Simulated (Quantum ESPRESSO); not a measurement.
**Electric field gradients in NaLaO₂**

```
CELL_PARAMETERS angstrom
     -2.39558     2.39558     5.69294
      2.39558    -2.39558     5.69294
      2.39558     2.39558    -5.69294
ATOMIC_POSITIONS crystal
  Na 0.50000 0.50000 0.00000
  Na 0.25000 0.75000 0.50000
  La 0.00000 0.00000 0.00000
  La 0.75000 0.25000 0.50000
  O  0.21654 0.21654 0.00000
  O  0.96654 0.46654 0.50000
  O  0.53346 0.03346 0.50000
  O  0.78346 0.78346 0.00000
```
Geometry: a computed entry of the Materials Project; it was not checked against measured cells. It is NaLaO2 in I4₁/amd; whether this form has been observed was not checked. Stability against distortions was not tested. The run has no spin polarisation.

Principal values are ordered |Vxx| ≤ |Vyy| ≤ |Vzz|, η = (Vxx − Vyy)/Vzz, and C_Q = eQVzz/h is given by its size. Cores are frozen. Against all-electron runs on small test molecules, this scheme's |Vzz| missed by −2 to +6 % on O. Na had no test against all-electron runs.

Quadrupole moments taken as inputs (sizes, barn, from the tables of PySCF and pymatgen): ²³Na 0.104, ¹³⁹La 0.2, ¹⁷O 0.0256.

Task: What do the calculations give at each independent site (field gradients by the PAW reconstruction of the field gradient on a scalar-relativistic PBE ground state (a modified build of Quantum ESPRESSO, JTH datasets), 30 Ha, k-mesh 7×7×7 through Γ)?

Result: 
```
site                  site symmetry  Vzz (10²¹ V/m²)   η_Q         ∣C_Q∣ (MHz)
--------------------  -------------  ---------------  ----  ------------------
Na (atoms 1, 2)                -4m2             2.18  0.00         5.48 (²³Na)
La (atoms 3, 4)                -4m2        under 0.2     –  under 0.94 (¹³⁹La)
O (atoms 5, 6, 7, 8)            2mm            -2.19  0.82          1.35 (¹⁷O)
```
